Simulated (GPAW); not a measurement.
## Hf2NO2 MXene monolayer: simulated STM images

What would a tunnelling microscope show on Hf2NO2 MXene monolayer?

Calculated with GPAW 26.7.0; GPAW, PAW setups; layer in a repeated cell with vacuum, relaxation of atoms and in-plane cell, in the first sound run; inputs show where later runs differ.

## Step 1: The starting structure

The cell holds 5 atoms: 2 O, 2 Hf and 1 N. Cell: a = 3.217 Å, b = 3.217 Å, c = 19.025 Å, α = 90.0°, β = 90.0°, γ = 120.0°. Vacuum lies along c.

## Step 2: Relaxing the atoms

The atoms are relaxed first, since the surface dipole, and with it the work function, follows the positions of the outer layers.

Input file run.py:

```python
import json
import numpy as np
from ase import Atoms
from ase.filters import FrechetCellFilter
from ase.optimize import BFGS
from gpaw import GPAW, PW

slab = Atoms(
    ['O', 'Hf', 'N', 'Hf', 'O'],
    positions=[
        [-0.00000, 1.85762, 7.00000],
        [1.60875, 0.92881, 8.24276],
        [0.00000, 0.00000, 9.51230],
        [-0.00000, 1.85762, 10.78184],
        [1.60875, 0.92881, 12.02460]],
    cell=[[3.2175, 0.0, 0.0], [-1.60875, 2.78644, 0.0], [0.0, 0.0, 19.0246]],
    pbc=[True, True, True])

slab.calc = GPAW(mode=PW(600), xc='PBE', kpts={'size': (12, 12, 1), 'gamma': True},
                 occupations={'name': 'fermi-dirac', 'width': 0.05}, nbands='160%',
                 convergence={'density': 1e-05}, maxiter=200,
                 symmetry={'tolerance': 1e-3}, txt='slab.txt')
result = {}
# The in-plane cell is free; stress needs a cell that repeats along all three vectors
path = []
opt = BFGS(FrechetCellFilter(slab, mask=[1, 1, 0, 0, 0, 1]), maxstep=0.2)
opt.attach(lambda: path.append((slab.get_potential_energy(), slab.positions.tolist(), slab.get_forces().tolist())))
result['relaxed'] = bool(opt.run(fmax=0.02, steps=45))
result['path'] = path
result['cell'] = slab.cell.tolist()
print('in-plane lattice', slab.cell.cellpar().round(4)[[0, 1, 5]])
energy = slab.get_potential_energy()
fermi = slab.calc.get_fermi_level()
v = slab.calc.get_electrostatic_potential().mean((0, 1)) - fermi
n = slab.calc.get_pseudo_density().mean((0, 1))
L = slab.cell[2, 2]
z = np.arange(len(v)) * L / len(v)
low, high = slab.positions[:, 2].min(), slab.positions[:, 2].max()
below, above = np.interp([low - 4.8, high + 4.8], z, v)
slopes = [np.interp(x, z, np.gradient(v, z)) for x in (low - 4.8, high + 4.8)]
eps = np.array([[slab.calc.get_eigenvalues(k, s) for k in range(len(slab.calc.get_ibz_k_points()))]
                for s in range(slab.calc.get_number_of_spins())]) - fermi
top, bottom = eps[eps < 0].max(), eps[eps > 0].min()
dipole = slab.get_dipole_moment()[2]
print(f'energy {energy:.4f} eV, Fermi level {fermi:.4f} eV, dipole {dipole:.5f} e A')
print(f'potential 4.8 A off the faces, from the Fermi level: lower {below:.4f} eV, upper {above:.4f} eV')
print(f'slope of the potential there: lower {slopes[0]:.5f}, upper {slopes[1]:.5f} eV/A')
print(f'nearest levels on the mesh: {top:.4f} and {bottom:.4f} eV')
print('magnetic moment', round(slab.get_magnetic_moment(), 3))
result.update(energy=energy, fermi=fermi, dipole=dipole, below=below, above=above, slopes=slopes, edges=[top, bottom],
              z=z.tolist(), v=v.tolist(), n=n.tolist(), positions=slab.positions.tolist(),
              forces=slab.get_forces(apply_constraint=False).tolist(), moments=slab.get_magnetic_moments().tolist())
json.dump(result, open('result.json', 'w'))
```

Launch:

```
OMP_NUM_THREADS=1 OPENBLAS_NUM_THREADS=1 python run.py
```

What it wrote:

```text
Step          Energy          fmax
BFGS:    0      -45.282669        4.677282
BFGS:    1      -45.985040        1.886247
BFGS:    2      -46.171189        0.567753
BFGS:    3      -46.179820        0.407156
BFGS:    4      -46.194313        0.151353
BFGS:    5      -46.195926        0.134114
BFGS:    6      -46.201033        0.139896
BFGS:    7      -46.208672        0.119627
BFGS:    8      -46.216329        0.082719
BFGS:    9      -46.219801        0.021708
BFGS:   10      -46.219642        0.001670
in-plane lattice [  3.1988   3.1988 120.    ]
energy -46.2103 eV, Fermi level 0.9143 eV, dipole -0.00015 e A
potential 4.8 A off the faces, from the Fermi level: lower 4.6642 eV, upper 4.6642 eV
slope of the potential there: lower -0.00045, upper 0.00045 eV/A
nearest levels on the mesh: -0.0225 and 0.0223 eV
magnetic moment 0.0
```

Elapsed: 10 min, on 1 thread of Arm Neoverse V2, shared host; peak memory 0.48 GiB.

Numbers from this step:

| Quantity | Value |
| --- | --- |
| dipole along the normal | -1.55e-4 e·Å |
| levels nearest the Fermi level on the mesh | -0.02251, 0.02234 eV from the Fermi level |

Electrostatic potential energy of an electron (without an applied field's), less the Fermi level, planar mean against z:

| z (Å) | electrostatic potential energy of an electron (without an applied field's), less the Fermi level, planar mean (eV) |
| --- | --- |
| 0.0 | 4.66 |
| 0.5 | 4.66 |
| 1.0 | 4.66 |
| 1.5 | 4.66 |
| 2.0 | 4.66 |
| 2.5 | 4.66 |
| 3.0 | 4.66 |
| 3.5 | 4.66 |
| 4.0 | 4.66 |
| 4.5 | 4.66 |
| 5.0 | 4.65 |
| 5.5 | 4.59 |
| 6.0 | 4.27 |
| 6.5 | 2.25 |
| 7.0 | -8.67 |
| 7.5 | -13.0 |
| 8.0 | -22.7 |
| 8.5 | -18.6 |
| 9.0 | -7.81 |
| 9.5 | -13.2 |
| 10.0 | -7.73 |
| 10.5 | -17.9 |
| 11.0 | -23.1 |
| 11.5 | -13.2 |
| 12.0 | -9.47 |
| 12.5 | 2.04 |
| 13.0 | 4.23 |
| 13.5 | 4.59 |
| 14.0 | 4.65 |
| 14.5 | 4.66 |
| 15.0 | 4.66 |
| 15.5 | 4.66 |
| 16.0 | 4.66 |
| 16.5 | 4.66 |
| 17.0 | 4.66 |
| 17.5 | 4.66 |
| 18.0 | 4.66 |
| 18.5 | 4.66 |

The pseudo valence density, planar mean oscillates, so the rows of the table below give means over windows of 1 Å about each position, cut where the curve ends. Its maxima inside the range that stand out by 2 % of the span (Å: e/Å³): 7.2: 0.915, 8.1: 1.19, 9.5: 0.681, 10.9: 1.19, 11.8: 0.915. Its minima: 7.6: 0.800, 9.0: 0.509, 10.0: 0.509, 11.4: 0.800.

Pseudo valence density, planar mean against z; means over each step:

z (Å), pseudo valence density, planar mean (e/Å³) and a bar:
```
        4       0.00 
        5       0.00 
        6       0.05 ##
        7       0.66 ####################
        8       0.99 ##############################
        9       0.61 ###################
       10       0.61 ###################
       11       0.99 ##############################
       12       0.67 ####################
       13       0.05 ##
       14       0.00 
       15       0.00
```

The relaxation lowered the energy of the cell by 0.933 eV (energies extrapolated to zero smearing; the optimiser's log prints free energies). The largest force left on a free atom is 0.0017 eV/Å.

## Step 3: Plane waves, PBE

The work function is the vacuum plateau of the electrostatic potential less the Fermi level; a dipole layer lets the two faces have plateaus of their own.

This step: GPAW, PAW setups; slab in vacuum (GPAW 26.7.0).

The cell differs from the one that the last finished run ended in (c 19.025 → 18.695 Å).

Input file run.py:

```python
import json
import numpy as np
from ase import Atoms
from ase.dft.stm import STM
from gpaw import GPAW, PW

slab = Atoms(
    ['O', 'Hf', 'N', 'Hf', 'O'],
    positions=[
        [-0.00000, 1.84684, 7.00000],
        [1.59941, 0.92342, 8.00403],
        [0.00000, -0.00000, 9.34762],
        [-0.00000, 1.84684, 10.69120],
        [1.59941, 0.92342, 11.69523]],
    cell=[[3.19882, -0.0, 0.0], [-1.59941, 2.77027, 0.0], [0.0, 0.0, 18.6952]],
    pbc=[True, True, False])

slab.calc = GPAW(mode=PW(500), xc='PBE', kpts={'size': (12, 12, 1), 'gamma': True},
                 occupations={'name': 'fermi-dirac', 'width': 0.05}, nbands='160%',
                 convergence={'density': 1e-05}, maxiter=200,
                 poissonsolver={'dipolelayer': 'xy'},
                 symmetry={'tolerance': 1e-3}, txt='slab.txt')
result = {}
energy = slab.get_potential_energy()
fermi = slab.calc.get_fermi_level()
v = slab.calc.get_electrostatic_potential().mean((0, 1)) - fermi
n = slab.calc.get_pseudo_density().mean((0, 1))
L = slab.cell[2, 2]
z = np.arange(len(v)) * L / len(v)
low, high = slab.positions[:, 2].min(), slab.positions[:, 2].max()
below, above = np.interp([low - 4.8, high + 4.8], z, v)
slopes = [np.interp(x, z, np.gradient(v, z)) for x in (low - 4.8, high + 4.8)]
eps = np.array([[slab.calc.get_eigenvalues(k, s) for k in range(len(slab.calc.get_ibz_k_points()))]
                for s in range(slab.calc.get_number_of_spins())]) - fermi
top, bottom = eps[eps < 0].max(), eps[eps > 0].min()
dipole = slab.get_dipole_moment()[2]
print(f'energy {energy:.4f} eV, Fermi level {fermi:.4f} eV, dipole {dipole:.5f} e A')
print(f'potential 4.8 A off the faces, from the Fermi level: lower {below:.4f} eV, upper {above:.4f} eV')
print(f'slope of the potential there: lower {slopes[0]:.5f}, upper {slopes[1]:.5f} eV/A')
print(f'nearest levels on the mesh: {top:.4f} and {bottom:.4f} eV')
print('magnetic moment', round(slab.get_magnetic_moment(), 3))
result.update(energy=energy, fermi=fermi, dipole=dipole, below=below, above=above, slopes=slopes, edges=[top, bottom],
              z=z.tolist(), v=v.tolist(), n=n.tolist(), positions=slab.positions.tolist(),
              forces=slab.get_forces(apply_constraint=False).tolist(), moments=slab.get_magnetic_moments().tolist())

# Images need the states of the whole zone, up to time reversal
slab.calc = slab.calc.fixed_density(symmetry={'point_group': False}, txt='states.txt', nbands='250%',
                                    convergence={'bands': 'CBM+1.3'})
stm = STM(slab)
result['stm'] = []
for bias in [-1.0, 1.0]:
    height = high + 3.5
    current = stm.get_averaged_current(bias, height)
    x, y, h = stm.scan(bias, current)
    i, f = divmod(height / L * stm.ldos.shape[2], 1)
    I = abs((1 - f) * stm.ldos[:, :, int(i)] + f * stm.ldos[:, :, int(i) + 1])
    print(f'bias {bias} V: mean current at 3.5 A {current:.4e}, corrugation {np.ptp(h):.4f} A')
    result['stm'].append(dict(bias=bias, current=current, h=(h - high).tolist(), I=I.tolist()))
json.dump(result, open('result.json', 'w'))
```

What it wrote:

```text
energy -45.1012 eV, Fermi level 1.0198 eV, dipole 0.00033 e A
potential 4.8 A off the faces, from the Fermi level: lower 4.6652 eV, upper 4.6552 eV
slope of the potential there: lower -0.00173, upper 0.00173 eV/A
nearest levels on the mesh: -0.0191 and 0.0245 eV
magnetic moment 0.0
bias -1.0 V: mean current at 3.5 A 7.5510e-07, corrugation 0.2778 A
bias 1.0 V: mean current at 3.5 A 1.6373e-06, corrugation 0.1508 A
```

It took 4.6 min on 1 thread; peak memory 0.63 GiB.

Numbers from this step:

| Property | Result |
| --- | --- |
| dipole along the normal | 3.28e-4 e·Å |
| levels nearest the Fermi level on the mesh | -0.01909, 0.02446 eV from the Fermi level |
| upper work function | 4.655 eV |
| lower work function | 4.665 eV |
| corrugation -1 | 0.2778 Å |
| corrugation 1 | 0.1508 Å |

Electrostatic potential energy of an electron (without an applied field's), less the Fermi level, planar mean against z:

z (Å), electrostatic potential energy of an electron (without an applied field's), less the Fermi level, planar mean (eV) and a bar from the least value:
```
        0        4.7 ##############################
        1        4.7 ##############################
        2        4.7 ##############################
        3        4.7 ##############################
        4        4.7 ##############################
        5        4.6 ##############################
        6        4.0 #############################
        7      -12.7 ############
        8      -24.3 
        9       -8.2 #################
       10       -9.4 ###############
       11      -19.6 #####
       12       -4.2 #####################
       13        4.4 ##############################
       14        4.6 ##############################
       15        4.7 ##############################
       16        4.7 ##############################
       17        4.7 ##############################
       18        4.7 ##############################
```

The pseudo valence density, planar mean oscillates, so the rows of the table below give means over windows of 0.5 Å about each position, cut where the curve ends. Its maxima inside the range that stand out by 2 % of the span (Å: e/Å³): 7.06: 0.912, 8.01: 1.20, 9.35: 0.677, 10.68: 1.20, 11.64: 0.912. Its minima: 7.44: 0.800, 8.78: 0.502, 9.92: 0.502, 11.26: 0.800.

Pseudo valence density, planar mean against z; means over each step:

| z (Å) | pseudo valence density, planar mean (e/Å³) |
| --- | --- |
| 4.0 | 5.7e-5 |
| 4.5 | 3.0e-4 |
| 5.0 | 0.00175 |
| 5.5 | 0.0101 |
| 6.0 | 0.0645 |
| 6.5 | 0.367 |
| 7.0 | 0.827 |
| 7.5 | 0.873 |
| 8.0 | 1.09 |
| 8.5 | 0.675 |
| 9.0 | 0.590 |
| 9.5 | 0.641 |
| 10.0 | 0.563 |
| 10.5 | 0.982 |
| 11.0 | 0.977 |
| 11.5 | 0.856 |
| 12.0 | 0.580 |
| 12.5 | 0.133 |
| 13.0 | 0.0206 |
| 13.5 | 0.00349 |
| 14.0 | 5.7e-4 |
| 14.5 | 1.1e-4 |

Tip height over the top atom over a1 and a2. Sample bias -1 V, constant current at the mean current 3.5 Å over the top atom.

Ten even steps from '_' (3.32 Å) to '@' (3.60 Å):
```
**++++******--..++++..--******++++**
**++++++++==--==**==--==++++++++****
****++++++====++++====++++++****####
##**++++==============++++**##@@@@@@
%%**======--....--======**%%@@@@@@@@
**----====..__..====----**@@@@@@@@@@
==..==++==....==++==..==@@@@%%%%@@@@
##++**++==--==++**++##@@@@%%##%%@@@@
%%++============++%%@@@@%%%%%%%%@@@@
##..--======--..##@@@@@@%%%%%%@@@@@@
==--==++++==--==@@@@@@%%%%%%%%@@@@@@
****++++++****@@@@%%%%%%##%%%%%%@@@@
%%**++++**%%@@@@%%%%%%%%%%%%%%%%@@@@
##**++**##@@@@%%##%%%%%%%%%%##%%@@@@
**++++**@@@@@@%%%%%%@@@@%%%%%%@@@@@@
**++**##@@@@@@@@@@@@@@@@@@@@@@@@@@##
******##@@@@@@@@@@@@@@@@@@@@@@@@##**
********##%%**==##%%##==**%%##******
```
Columns: a1 from 0 to 0.944; rows upwards: a2 from 0 to 0.944.

Local density of states summed over the bias window over a1 and a2. Sample bias -1 V, constant height 3.5 Å over the top atom.

Ten even steps from '_' (3.71 × 1e-7 arbitrary) to '@' (9.00 × 1e-7 arbitrary):
```
****++**####++++####++++####**++****
**++++****++==**##**==++****++++**##
##****++++====****====++++****######
%%##**++====------====++**##%%%%%%%%
%%##++====::....::====++##%%@@@@@@@@
##++====--..__..--====++##@@@@@@@@@@
**++****--....--****++**%%%%%%%%%%%%
######**--::--**######%%%%%%%%%%%%%%
%%##**========**##%%@@@@@@@@@@@@@@@@
##++==========++##@@@@@@@@@@@@@@@@@@
**++++++++++++**%%@@@@@@@@@@@@@@@@%%
####**++**####%%%%@@@@@@@@@@@@@@%%%%
%%##****##%%@@%%%%@@@@@@@@@@@@%%%%@@
%%**++**%%@@@@%%%%@@@@@@@@@@%%%%@@@@
##++++##%%@@@@%%%%@@@@@@@@%%%%@@@@%%
******##%%@@@@%%%%@@@@@@%%%%@@@@%%##
****####%%@@@@%%%%@@@@%%%%@@@@%%####
******##%%%%##**##%%##**##%%%%##****
```
Columns: a1 from 0 to 0.944; rows upwards: a2 from 0 to 0.944.

Tip height over the top atom over a1 and a2. Sample bias 1 V, constant current at the mean current 3.5 Å over the top atom.

Ten even steps from '_' (3.44 Å) to '@' (3.59 Å):
```
____..----..::++####++::..----..____
__..::--::::==++++++==::::--::..____
::--------============--------::____
==--::----==------==----::--==--::--
==..::====::....::====::..==********
--::====--..__..--====::--**##**##**
==++++==--....--==++++====++====++==
%%##++==--::--==++##%%**==========**
@@##++========++##@@%%==--====--==%%
%%++====--====++%%%%++==++**++==++%%
==::::----::::==**====++%%%%++====**
--..::--::..--====--++%%@@%%++--====
==--------==**++====**%%%%**====++**
==--::--==**##======++++++======##**
::....::--****====--====--====****--
________::**##++====++====++##**::__
________--****==**%%%%**==****--____
..____::====--==%%@@%%==--====::____
```
Columns: a1 from 0 to 0.944; rows upwards: a2 from 0 to 0.944.

Local density of states summed over the bias window over a1 and a2. Sample bias 1 V, constant height 3.5 Å over the top atom.

Ten even steps from '_' (1.40 × 1e-6 arbitrary) to '@' (1.89 × 1e-6 arbitrary):
```
____..----::--++####++--::----..____
__..::--::--==******==--::--::..____
::----::--==++++++++==--::----::....
++--::--==++==--==++==--::--++==--==
++::--==++--....--++==--::++##****##
==--==++==..__..==++==--==**##**##**
++++**++--....--++**++++++**++++**++
%%##**++==--==++**##%%**++======++**
@@##**++++++++**##@@%%++==++++==++%%
%%++==========++%%%%**++**##**++**%%
++------------++**++++**%%%%**++++**
==::::::::::==++++==**%%%%%%**==++++
++--------++****==++##%%%%##++==****
++--::--++####++==++******++==++####
::....::==****++====++++====++****==
______..--**##**++++**++++**##**--..
______..==##**++**%%%%**++**##==..__
..____::++++==++%%@@%%++==++++::____
```
Columns: a1 from 0 to 0.944; rows upwards: a2 from 0 to 0.944.

The potential is flat to 0.002 eV/Å where it is read, so the vacuum is wide enough.

## Step 4: A changed run

One more run, with changed settings.

run.py, as its differences from that of step 3:

```diff
@@ -3,3 +3,2 @@
 from ase import Atoms
-from ase.dft.stm import STM
 from gpaw import GPAW, PW
@@ -17,5 +16,5 @@
 
-slab.calc = GPAW(mode=PW(500), xc='PBE', kpts={'size': (12, 12, 1), 'gamma': True},
+slab.calc = GPAW(mode=PW(500), xc='pbe96', kpts={'size': (12, 12, 1), 'gamma': True},
                  occupations={'name': 'fermi-dirac', 'width': 0.05}, nbands='160%',
-                 convergence={'density': 1e-05}, maxiter=200,
+                 convergence={'density': 1e-05}, maxiter=100,
                  poissonsolver={'dipolelayer': 'xy'},
@@ -44,16 +43,2 @@
               forces=slab.get_forces(apply_constraint=False).tolist(), moments=slab.get_magnetic_moments().tolist())
-
-# Images need the states of the whole zone, up to time reversal
-slab.calc = slab.calc.fixed_density(symmetry={'point_group': False}, txt='states.txt', nbands='250%',
-                                    convergence={'bands': 'CBM+1.3'})
-stm = STM(slab)
-result['stm'] = []
-for bias in [-1.0, 1.0]:
-    height = high + 3.5
-    current = stm.get_averaged_current(bias, height)
-    x, y, h = stm.scan(bias, current)
-    i, f = divmod(height / L * stm.ldos.shape[2], 1)
-    I = abs((1 - f) * stm.ldos[:, :, int(i)] + f * stm.ldos[:, :, int(i) + 1])
-    print(f'bias {bias} V: mean current at 3.5 A {current:.4e}, corrugation {np.ptp(h):.4f} A')
-    result['stm'].append(dict(bias=bias, current=current, h=(h - high).tolist(), I=I.tolist()))
 json.dump(result, open('result.json', 'w'))
```

What it wrote:

```text
NameError: Unknown functional: pbe96.
```

The job ended after 0.76 s (1 thread; peak memory 0.1 GiB).

The run ended with an error.

The program's message: “NameError: Unknown functional: pbe96.”

The change that led to it: xc = "pbe96".

## Step 5: What came out

| Quantity | Value |
| --- | --- |
| work function, upper and lower face | 4.655 and 4.665 eV |
| dipole along the normal | 3.3e-4 e Å, near the numerical noise |
| corrugation at -1 V | 0.278 Å as printed, 0.21 Å or less without short-wave noise |
| corrugation at 1 V | 0.151 Å as printed, 0.095 Å or less without short-wave noise |

At -1 V and 1 V GPAW's map carries short-wave noise, which can't be real at this height: without waves under 1.5 Å it spans 0.21 Å against 0.28 Å printed and 0.095 Å against 0.15 Å printed. The reading below uses the filtered value, which may still be too high. The corrugation at constant current is largest at -1 V, where the tip height varies by 0.21 Å over the cell. Negative sample bias images filled states, positive bias empty ones. The images are of Tersoff-Hamann type: an s-wave tip, no tip-sample forces, heights closer than in a microscope. The small printed dipole stands for a step of -6.7 meV from the lower to the upper face, and the probes find -9.9 meV; values this small are near the numerical noise of both. The cell holds an odd number of electrons, so without spin polarisation it must come out metallic and without a moment, whatever its true state. The layer's cell and atoms come from the relaxation; spin-orbit coupling and temperature are left out.

[Logs are printed without paths, hosts, clocks, repeated set-up lines and the standing remarks that a program may print on its own settings, such as how far it seeks lower states.]

[Hosts, paths, dates, database ids (printed as entryN), source tags and the programs' standing remarks are cut or masked in the printed files.]
